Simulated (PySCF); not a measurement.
Gas-phase reaction: B2H6 + 3 C4H10 (n-butane) → 2 B + 6 C2H6

Method: PySCF energies plus ideal-gas RRHO corrections (1 bar). † marks an energy on the PBE0/def2-TZVP geometry and frequencies; other levels use their own. CCSD(T) freezes the core. 6-31G* has spherical d functions here. Open shells (unrestricted): B (multiplicity 2); the rest are closed-shell singlets. Spin-orbit splitting is ignored; it lowers the true energy and changes the entropy of B. B3LYP is the form with VWN-RPA correlation. CCSD(T) isn't extrapolated to the basis-set limit.

CCSD(T)/def2-SVP† gives ΔH°(298 K) = 949 kJ.

Question: What do B3LYP/6-31G*, LDA/def2-TZVP†, PBE0/def2-SVP† give?

Answer: B3LYP/6-31G*: 964 kJ; LDA/def2-TZVP†: 1237 kJ; PBE0/def2-SVP†: 1055 kJ. For scale, ΔH°(298 K) is 949 kJ at this level, 1004 kJ at ωB97M-V/def2-TZVP†, and runs from 723 to 1517 kJ over the 18 levels computed.
